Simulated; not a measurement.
Geometry (Å), basis def2-TZVP:
```xyz
4

Zn    -0.02495    -1.36983    -0.00740
O      1.06890     0.20900     0.01250
O      0.03486     0.92034    -0.01902
O     -1.10012     0.17394     0.00550
```

Output of a run of the program:

```
WARN dft: RAYON_NUM_THREADS=1 ignored (pool sized by the plan → 1); use --threads N
Functional definition: B3LYP
integrals: 0.06 GiB planned
978 factors; their error is unknown
mean field: 0.79 GiB planned
mean field evaluation 1: about -54553.8591 eV, gradient 4.0e1 eV
mean field evaluation 2: about -54540.7346 eV, gradient 7.9e1 eV
mean field evaluation 4: about -54557.9820 eV, gradient 9.5e0 eV
mean field evaluation 8: about -54558.2725 eV, gradient 1.1e-1 eV
mean field evaluation 16: about -54558.3500 eV, gradient 1.2e-3 eV
mean field -54558.35004407 eV, -2004.9823831417 hartree, gradient 9.6e-6 eV, S^2 2.005047; 0 other end points of the search recorded, 0 dependent functions left out
the calculation of the forces begins
reference -54558.35024304 eV, -2004.9823904537 hartree; 28, 26 occupied and 113, 115 virtual orbitals, 978 factors
relax step   1: F+E_penalty+E_count = -54558.44982003 eV  Δ(F+E_penalty+E_count) = +0.000e0 eV  max|allowed force component| = 4.083e0 eV/Å  Δτ_max = 0.0000 Å  (35 SCF iters, accepted)
these checks for a lower state are left out or cut short: starts, cluster_reference, orbital_swaps, neighbouring_geometries, increment
integrals: 0.06 GiB planned
978 factors; their error is unknown
mean field: 0.78 GiB planned
mean field -54558.70682704 eV, -2004.9954946741 hartree, gradient 1.5e-5 eV, S^2 2.005261; 0 other end points of the search recorded, 0 dependent functions left out
the calculation of the forces begins
reference -54558.70702752 eV, -2004.9955020415 hartree; 28, 26 occupied and 113, 115 virtual orbitals, 978 factors
relax step   2: F+E_penalty+E_count = -54558.80623809 eV  Δ(F+E_penalty+E_count) = -3.564e-1 eV  max|allowed force component| = 2.211e0 eV/Å  Δτ_max = 0.0656 Å  (42 SCF iters, accepted)
these checks for a lower state are left out or cut short: starts, cluster_reference, orbital_swaps, neighbouring_geometries, increment
integrals: 0.06 GiB planned
978 factors; their error is unknown
mean field: 0.78 GiB planned
mean field evaluation 32: about -54558.8853 eV, gradient 9.0e-4 eV
mean field -54558.88527883 eV, -2005.0020526564 hartree, gradient 7.8e-6 eV, S^2 2.005666; 0 other end points of the search recorded, 0 dependent functions left out
the calculation of the forces begins
reference -54558.88548123 eV, -2005.0020600944 hartree; 28, 26 occupied and 113, 115 virtual orbitals, 978 factors
relax step   3: F+E_penalty+E_count = -54558.98429346 eV  Δ(F+E_penalty+E_count) = -1.781e-1 eV  max|allowed force component| = 4.808e-1 eV/Å  Δτ_max = 0.0849 Å  (42 SCF iters, accepted)
these checks for a lower state are left out or cut short: starts, cluster_reference, orbital_swaps, neighbouring_geometries, increment
integrals: 0.06 GiB planned
978 factors; their error is unknown
mean field: 0.78 GiB planned
mean field -54558.86844553 eV, -2005.0014340438 hartree, gradient 1.2e-5 eV, S^2 2.005943; 0 other end points of the search recorded, 0 dependent functions left out
the calculation of the forces begins
reference -54558.86864860 eV, -2005.0014415065 hartree; 28, 26 occupied and 113, 115 virtual orbitals, 978 factors
relax step   4: F+E_penalty+E_count = -54558.96751364 eV  Δ(F+E_penalty+E_count) = +1.678e-2 eV  max|allowed force component| = 4.960e-1 eV/Å  Δτ_max = 0.0874 Å  (46 SCF iters, rejected (line search))
these checks for a lower state are left out or cut short: starts, cluster_reference, orbital_swaps, neighbouring_geometries, increment
integrals: 0.06 GiB planned
978 factors; their error is unknown
mean field: 0.77 GiB planned
mean field -54558.90306362 eV, -2005.0027062353 hartree, gradient 8.3e-6 eV, S^2 2.005900; 0 other end points of the search recorded, 0 dependent functions left out
the calculation of the forces begins
reference -54558.90326698 eV, -2005.0027137086 hartree; 28, 26 occupied and 113, 115 virtual orbitals, 978 factors
relax step   5: F+E_penalty+E_count = -54559.00202542 eV  Δ(F+E_penalty+E_count) = -1.773e-2 eV  max|allowed force component| = 5.919e-2 eV/Å  Δτ_max = 0.0394 Å  (41 SCF iters, accepted)
these checks for a lower state are left out or cut short: starts, cluster_reference, orbital_swaps, neighbouring_geometries, increment
integrals: 0.06 GiB planned
978 factors; their error is unknown
mean field: 0.77 GiB planned
mean field -54558.90316586 eV, -2005.0027099927 hartree, gradient 1.6e-5 eV, S^2 2.005897; 0 other end points of the search recorded, 0 dependent functions left out
the calculation of the forces begins
reference -54558.90336924 eV, -2005.0027174665 hartree; 28, 26 occupied and 113, 115 virtual orbitals, 978 factors
relax step   6: F+E_penalty+E_count = -54559.00213314 eV  Δ(F+E_penalty+E_count) = -1.077e-4 eV  max|allowed force component| = 1.584e-2 eV/Å  Δτ_max = 0.0033 Å  (41 SCF iters, accepted)
these checks for a lower state are left out or cut short: starts, cluster_reference, orbital_swaps, neighbouring_geometries, increment
integrals: 0.06 GiB planned
978 factors; their error is unknown
mean field: 0.77 GiB planned
mean field evaluation 64: about -54558.9032 eV, gradient 1.7e-5 eV
mean field -54558.90317294 eV, -2005.0027102528 hartree, gradient 1.7e-5 eV, S^2 2.005895; 0 other end points of the search recorded, 0 dependent functions left out
the calculation of the forces begins
reference -54558.90337631 eV, -2005.0027177264 hartree; 28, 26 occupied and 113, 115 virtual orbitals, 978 factors
relax step   7: F+E_penalty+E_count = -54559.00214011 eV  Δ(F+E_penalty+E_count) = -6.965e-6 eV  max|allowed force component| = 3.295e-3 eV/Å  Δτ_max = 0.0004 Å  (41 SCF iters, accepted)
these checks for a lower state are left out or cut short: starts, cluster_reference, orbital_swaps, neighbouring_geometries, increment
integrals: 0.06 GiB planned
978 factors; their error is unknown
mean field: 0.77 GiB planned
mean field -54558.90317308 eV, -2005.0027102580 hartree, gradient 1.7e-5 eV, S^2 2.005894; 0 other end points of the search recorded, 0 dependent functions left out
the calculation of the forces begins
reference -54558.90337645 eV, -2005.0027177315 hartree; 28, 26 occupied and 113, 115 virtual orbitals, 978 factors
relax step   8: F+E_penalty+E_count = -54559.00214035 eV  Δ(F+E_penalty+E_count) = -2.417e-7 eV  max|allowed force component| = 5.480e-4 eV/Å  Δτ_max = 0.0002 Å  (41 SCF iters, accepted)
integrals: 0.06 GiB planned
978 factors; their error is unknown
mean field: 0.77 GiB planned
mean field -54558.90317308 eV, -2005.0027102580 hartree, gradient 1.7e-5 eV, S^2 2.005894; 1 other end points of the search recorded, 0 dependent functions left out
the calculation of the forces begins
reference -54558.90337645 eV, -2005.0027177315 hartree; 28, 26 occupied and 113, 115 virtual orbitals, 978 factors
Total energy: -54559.00234371 eV, -2005.0063547114 hartree
Atom 0 at    -0.013878    -1.551766    -0.000426 Å, force    -0.000249     0.000021     0.000001 eV/Å
Atom 1 at     1.103593     0.237164     0.000408 Å, force     0.000541    -0.000035    -0.000001 eV/Å
Atom 2 at     0.000360     0.998398    -0.003213 Å, force    -0.000548     0.000078     0.000002 eV/Å
Atom 3 at    -1.111383     0.249663    -0.005182 Å, force     0.000256    -0.000063    -0.000002 eV/Å
Dipole moment:    -0.002476    -0.444984     0.000486 e Å
```

### Question
Write an input that produces this run.

### Answer
This is not unique; one that fits is 
Input for the program:
```yaml
crystal:
  periodic: [false, false, false]
  atoms:
    - {symbol: Zn, position_ang: [-0.02494643, -1.36982615, -0.00739761]}
    - {symbol: O, position_ang: [1.06889730, 0.20900026, 0.01250246]}
    - {symbol: O, position_ang: [0.03485754, 0.92034061, -0.01901997]}
    - {symbol: O, position_ang: [-1.10011643, 0.17394413, 0.00550181]}
basis:
  gaussian:
    orbitals: def2-TZVP
hamiltonian:
  xc: b3lyp
  dispersion: d3bj
magnetization: {spin_polarized: true, initial_magnetization: 2}
relax: {f_tol: 0.002, max_steps: 150}
```
